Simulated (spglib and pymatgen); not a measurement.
Al3Os2 in I4/mmm

Space group I4/mmm (No. 139); a = b = 3.1085 Å, c = 14.1409 Å, α = β = γ = 90.00°

```
atom  site  symmetry       x       y       z
----  ----  --------  ------  ------  ------
Al      2a     4/mmm  0.0000  0.0000  0.0000
Al      4e       4mm  0.0000  0.0000  0.1958
Os      4e       4mm  0.0000  0.0000  0.3926
```

The cell is strained by +2 % along [100]; perpendicular directions and fractional coordinates are kept.

What space group results, and how do the sites split?

Orthorhombic, point group mmm (order 8, from 16), Pearson symbol oI10. (No energy is implied.) Sites in one of the equivalent settings:

Space group Immm (No. 71); a = 3.1085 Å, b = 3.1706 Å, c = 14.1409 Å, α = 90.00°, β = 90.00°, γ = 90.00°

```tsv
atom	site	symmetry	x	y	z
Al	2a	mmm	0.0000	0.0000	0.0000
Al	4i	mm2	0.0000	0.0000	0.1958
Os	4i	mm2	0.0000	0.0000	0.3926
```

Coordinates from mp-16521 of the Materials Project (computed, not measured). By spglib and pymatgen, symprec 0.01 Å.
